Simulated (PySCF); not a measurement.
Gas-phase reaction: B + NH + 3 H ⇌ H2BNH2

Method: PySCF energies plus ideal-gas RRHO corrections (1 bar). † marks an energy on the PBE0/def2-TZVP geometry and frequencies; other levels use their own. CCSD(T) freezes the core. 6-31G* has spherical d functions here. Open shells (unrestricted): B (multiplicity 2), NH (multiplicity 3), H (multiplicity 2); the rest are closed-shell singlets. Spin-orbit splitting is ignored; it lowers the true energy and changes the entropy of B. B3LYP is the form with VWN-RPA correlation. H2BNH2: computed as isolated molecules; such fragments, hydroxides, amides, oligomers or adducts are transient or little studied in the gas. CCSD(T) isn't extrapolated to the basis-set limit.

| level | ΔH°(298 K), kJ |
|---|---|
| B3LYP/6-31G* | -1663 |
| CCSD(T)/def2-SVP† | -1596 |
| HF/6-31G* | (withheld) |
| PBE/def2-TZVP† | (withheld) |
| PBE0/def2-QZVP† | (withheld) |
| ωB97X-V/def2-TZVP† | -1668 |

Problem. Some entries are withheld; supply them.

Solution. 
- HF/6-31G*, ΔH°(298 K), kJ: -1256
- PBE/def2-TZVP†, ΔH°(298 K), kJ: -1673
- PBE0/def2-QZVP†, ΔH°(298 K), kJ: -1658
